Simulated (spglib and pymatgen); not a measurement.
```
Cs2YbCl4
1.0
   -2.70216     2.70216     8.70725
    2.70216    -2.70216     8.70725
    2.70216     2.70216    -8.70725
Cs Yb Cl
2 1 4
Direct
  0.64410   0.64410   0.00000
  0.35590   0.35590   0.00000
  0.00000   0.00000   0.00000
  0.84351   0.84351   0.00000
  0.15649   0.15649   0.00000
  0.50000   0.00000   0.50000
  0.00000   0.50000   0.50000
```

Q: Give the reciprocal lattice vectors (with 2π) and the volume of the Brillouin zone.

A: rows in 1/Å:
```
0.0000  1.1626  0.3608
1.1626  0.0000  0.3608
1.1626  1.1626  0.0000
```

Zone volume 0.9754 Å⁻³.

Q: How many irreducible k-points remain of a Γ-centred 12×12×12 mesh, with time reversal?

A: 163 of 1728.

The structure is the DFT-relaxed one (GGA, GGA+U or r2SCAN) of Materials Project entry mp-1078265. Analysis: spglib and pymatgen, 0.01 Å.
